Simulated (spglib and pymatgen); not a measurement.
## K$_{2}$ZnH$_{4}$ structure problem

K₂ZnH₄: orthorhombic, a = 7.7273 Å, b = 5.7802 Å, c = 10.1879 Å, α = 90.00°, β = 90.00°, γ = 90.00°.

Task: Give the spacings of the planes (322) and (-2 1 3) and the angle between them.

Result: d(322) = 1.799 Å, d(-2 1 3) = 2.334 Å, angle between normals 85.9°; both lie in the zone [4 -13 7].

Task: Give the spacings of the planes (3 -1 2) and (3 -1 0) and the angle between them.

Result: d(3 -1 2) = 2.136 Å, d(3 -1 0) = 2.353 Å, angle between normals 24.8°; both lie in the zone [130].

Task: Give the spacings of the planes (010) and (0 3 -2) and the angle between them.

Result: d(010) = 5.780 Å, d(0 3 -2) = 1.802 Å, angle between normals 20.7°; both lie in the zone [-1 0 0].

Coordinates from mp-695998 of the Materials Project (computed, not measured). By spglib and pymatgen, symprec 0.01 Å.
